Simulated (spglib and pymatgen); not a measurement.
Here is the system:

```yaml
crystal:
  lattice:
    - [9.64466, 0.00000, 0.00000]
    - [-4.82233, 8.35252, 0.00000]
    - [0.00000, 0.00000, 6.98350]
  atoms:
    - { symbol: La, position: [0.33333, 0.66667, 0.50000] }
    - { symbol: La, position: [0.66667, 0.33333, 0.50000] }
    - { symbol: La, position: [0.66667, 0.33333, 0.00000] }
    - { symbol: La, position: [0.33333, 0.66667, 0.00000] }
    - { symbol: La, position: [0.00000, 0.26333, 0.25000] }
    - { symbol: La, position: [0.00000, 0.73667, 0.75000] }
    - { symbol: La, position: [0.73667, 0.00000, 0.75000] }
    - { symbol: La, position: [0.26333, 0.00000, 0.25000] }
    - { symbol: La, position: [0.73667, 0.73667, 0.25000] }
    - { symbol: La, position: [0.26333, 0.26333, 0.75000] }
    - { symbol: Sn, position: [0.61237, 0.00000, 0.25000] }
    - { symbol: Sn, position: [0.38763, 0.00000, 0.75000] }
    - { symbol: Sn, position: [0.61237, 0.61237, 0.75000] }
    - { symbol: Sn, position: [0.38763, 0.38763, 0.25000] }
    - { symbol: Sn, position: [0.00000, 0.61237, 0.25000] }
    - { symbol: Sn, position: [0.00000, 0.38763, 0.75000] }
    - { symbol: Cl, position: [0.00000, 0.00000, 0.00000] }
    - { symbol: Cl, position: [0.00000, 0.00000, 0.50000] }
```

Question: Determine the space group and list the independent atoms.

Answer: Hexagonal, point group 6/mmm, Pearson symbol hP18; the primitive cell holds 18 atoms. Sites, in one of the equivalent choices of origin:

Space group P6₃/mcm (No. 193); a = b = 9.6447 Å, c = 6.9835 Å, α = β = 90.00°, γ = 120.00°

| atom | site | symmetry | x | y | z |
|---|---|---|---|---|---|
| La | 4d | 3.2 | 0.3333 | 0.6667 | 0.0000 |
| La | 6g | m2m | 0.2633 | 0.2633 | 0.7500 |
| Sn | 6g | m2m | 0.3876 | 0.3876 | 0.2500 |
| Cl | 2b | -3.m | 0.0000 | 0.0000 | 0.0000 |

Structure: Materials Project mp-30210, relaxed with DFT. Analysis: spglib and pymatgen, 0.01 Å.
